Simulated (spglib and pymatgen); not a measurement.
```cif
data_PtV
_chemical_formula_sum 'V1 Pt1'
_space_group_name_H-M_alt 'P4/mmm'
_space_group_IT_number 123
_space_group_name_Hall '-P 4 2'
_cell_length_a 2.68627
_cell_length_b 2.68627
_cell_length_c 3.89258
_cell_angle_alpha 90.000
_cell_angle_beta 90.000
_cell_angle_gamma 90.000
loop_
_atom_site_label
_atom_site_type_symbol
_atom_site_symmetry_multiplicity
_atom_site_Wyckoff_symbol
_atom_site_fract_x
_atom_site_fract_y
_atom_site_fract_z
_atom_site_occupancy
V1 V 1 d 0.50000 0.50000 0.50000 1
Pt1 Pt 1 a 0.00000 0.00000 0.00000 1
```

**Question.** How many optical modes are there at Γ, of which symmetry, and which show in IR and Raman spectra?

**Answer.** Point group 4/mmm, 2 atoms in the primitive cell, 6 modes. Γ = 2A2u + 2Eu. Acoustic: A2u + Eu. IR active: A2u + Eu. Raman active: none. Silent: none. (Labels as in phonopy's character tables, standard setting.)

Coordinates from mp-2678 of the Materials Project (computed, not measured). Worked out with spglib and pymatgen to 0.01 Å.
